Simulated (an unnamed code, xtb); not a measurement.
One start relaxed at several levels (xtb for GFN2-xTB, else the unnamed code in def2-TZVP; the unnamed code runs restricted): TiCl2(CH3)2, start shape: square pyramidal with the centre at the apex.

```xyz
11

Ti    -0.3502     1.2905     0.4407
Cl    -0.8330     2.3456    -2.0039
Cl    -3.0325     0.9639     0.2945
C     -0.5519    -1.0095     1.2223
H     -0.8927    -1.6434     0.4036
H      0.4182    -1.3608     1.5734
H     -1.2717    -1.0542     2.0395
C      1.4293     0.2351    -0.8482
H      2.3949     0.6128    -0.5122
H      1.3918    -0.8446    -0.7039
H      1.2979     0.4646    -1.9056
```
Charge 0, spin multiplicity 1.

Bonds are judged by distance (1.2 times the sum of covalent radii, 1.32 for bridging hydrogen, 1.5 where pieces are held stiffly; atoms across a flat four-ring of two O, N, S or halogen bridges, and doubly bridged s-block atoms, are not joined).

```
level     first stationary point  lowering from it (kcal/mol)          final structure  point group  Cl–Ti bonds (Å)  C–Ti bonds (Å)   C–H bonds (Å)  lowest mode (cm⁻¹)  rough cost (core-s, shared machine)
--------  ----------------------  ---------------------------  -----------------------  -----------  ---------------  --------------  --------------  ------------------  -----------------------------------
GFN2-xTB                 minimum                          0.0  same bonds, tetrahedral          C2v            2.148           2.054  1.100 to 1.102                  64                                    -
PBE                      minimum                          0.0  same bonds, tetrahedral          C2v            2.205           2.057  1.101 to 1.102                  82                                  500
PBE0                     minimum                          0.0  same bonds, tetrahedral          C2v            2.195           2.037  1.094 to 1.095                  85                                  900
```
